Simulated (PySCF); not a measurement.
Gas-phase reaction: 5 HSiNH2 + 3 SiF3 → trisilylamine + Si2N + 3 SiF3NH2

Computed with PySCF and rigid-rotor harmonic-oscillator thermochemistry at 1 bar. † marks an energy on the PBE0/def2-TZVP geometry and frequencies; other levels use their own. Open shells (unrestricted): SiF3 (multiplicity 2), Si2N (multiplicity 2); the rest are closed-shell singlets. Spin-orbit splitting is ignored; it lowers the true energy and changes the entropy of Si2N. HSiNH2, SiF3NH2: computed as isolated molecules; such fragments, hydroxides, amides, oligomers or adducts are transient or little studied in the gas.

```csv
level,"ΔH°(298 K), kJ"
BLYP/def2-TZVP†,(withheld)
M06-2X/def2-TZVP†,-1184
PBE/def2-SVP,-1050
PBE/def2-TZVP†,-1065
PBE0/def2-SVP†,(withheld)
r2SCAN/def2-TZVP†,(withheld)
LDA/def2-TZVP†,-1202
ωB97M-V/def2-TZVP†,(withheld)
ωB97X-V/def2-TZVP†,-1199
```

What belongs in the gaps?


- BLYP/def2-TZVP†, ΔH°(298 K), kJ: -1023
- PBE0/def2-SVP†, ΔH°(298 K), kJ: -1127
- r2SCAN/def2-TZVP†, ΔH°(298 K), kJ: -1184
- ωB97M-V/def2-TZVP†, ΔH°(298 K), kJ: -1177
